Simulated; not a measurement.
Input and output of a self-consistent single point for a sheet of MgS (4 atoms in the cell) (unnamed code).

Method of the run: PBEsol, default PAW files made with PBE (plane waves; the unnamed code).

```xyz
4
Lattice="4.1068 0.0000 0.0000 0.0000 4.1068 0.0000 0.0000 0.0000 16.4508" Properties=species:S:1:pos:R:3 pbc="T T T"
Mg     2.0691     0.0083     9.4313
Mg     0.0045     2.0299     7.0287
S      0.0003     0.0055     8.1999
S      2.0329     2.0630     8.2417
```

Reference input (self-consistent single point, DFT, PBEsol, plane waves, default PAW files made with PBE): basis.ecutwfc = 420 eV; kpoints.mp_grid.grid = 6 6 1; hamiltonian.xc = pbesol; hamiltonian.pseudopotentials = {kind: paw} (the program's default PAW files); scf.occupations.method = fermi_dirac; scf.occupations.width = 0.05 eV. This run's input differs from it in these lines:

Input for the unnamed code:
```diff
@@ -14,3 +14,3 @@
 kpoints:
-  mp_grid: { grid: [6, 6, 1] }
+  mp_grid: { grid: [8, 8, 1] }
 hamiltonian:
```

The program printed (abridged):

```
SCF iter   1: F=—  HF=-5594.540519 eV  |F-HF|=—  |Δ(HF+E_count)|=         —  Δρ=5.14e-3  dr2=3.83e-1  ethr=1.77e-3  ⟨swp⟩=7.1  Hψ=3672  notcnv=0
all-band conjugate gradients solve this SCF's bands
preconditioner: auto → LDOS
SCF iter   2: F=—  HF=-5594.481773 eV  |F-HF|=—  |Δ(HF+E_count)|=   5.87e-2  Δρ=1.54e-3  dr2=1.04e-2  ethr=1.20e-3  ⟨swp⟩=2.1  Hψ=1075  notcnv=0
   [... lines left out ...]
SCF iter   5: F=—  HF=-5594.482753 eV  |F-HF|=—  |Δ(HF+E_count)|=   1.36e-5  Δρ=5.88e-5  dr2=1.77e-5  ethr=4.29e-7  ⟨swp⟩=3.0  Hψ=1316  notcnv=0
SCF iter   6: F=—  HF=-5594.482821 eV  |F-HF|=—  |Δ(HF+E_count)|=   6.82e-5  Δρ=2.26e-5  dr2=3.09e-6  ethr=5.54e-8  ⟨swp⟩=2.0  Hψ=954  notcnv=0
SCF iter   7: F=—  HF=-5594.482821 eV  |F-HF|=—  |Δ(HF+E_count)|=   6.97e-7  Δρ=5.18e-6  dr2=1.82e-7  ethr=9.67e-9  ⟨swp⟩=2.5  Hψ=1137  notcnv=0
SCF iter   8: F=-5594.482821 eV  HF=-5594.482821 eV  |F-HF|=1.95e-8  |Δ(HF+E_count)|=   2.44e-7  Δρ=1.56e-6  dr2=1.30e-8  ethr=3.13e-10  ⟨swp⟩=7.7  Hψ=3108  notcnv=0
SCF 1 converged in 8 iterations: F = -5594.482821 eV  dr2 = 1.30e-8
Free energy (F): -5594.482821 eV
Internal energy: -5594.466244 eV  (E = F + TS)
E sigma→0 (E₀):  -5594.474532 eV
Entropy (-TS):   -0.016577 eV (-4.144 meV/atom)
Fermi energy:    -0.029376 eV
--- Forces (eV/Å), atoms counted from 1 ---
  atom   1  Mg    -0.08757704     0.01547639     0.05041033
  atom   2  Mg    -0.19733251     0.23479563    -0.14004185
  atom   3  S      0.03733748    -0.24837988     0.08672196
  atom   4  S      0.24758736    -0.00190614     0.00299153
--- Stress (GPa, compression-positive) ---
        5.684317       0.005388       0.077149
        0.005388       6.160109      -0.147832
        0.077149      -0.147832       0.129038
  P = ⅓ Tr σ = 3.9912 GPa (39.912 kbar)
  The stress holds the Pulay correction. Without it, at fixed plane waves, as pw.x and ABINIT print it: P = 3.9891 GPa
```

The run converged in 8 iterations. Against the reference run the free energy drops by 8.6 meV/atom and the largest force hardly changes (0.328 to 0.337 eV/Å).

The starting cell was generated: these elements placed on a structure prototype, without a prior relaxation; it need not be a known phase or ordering of this composition. Its atoms were displaced at random.
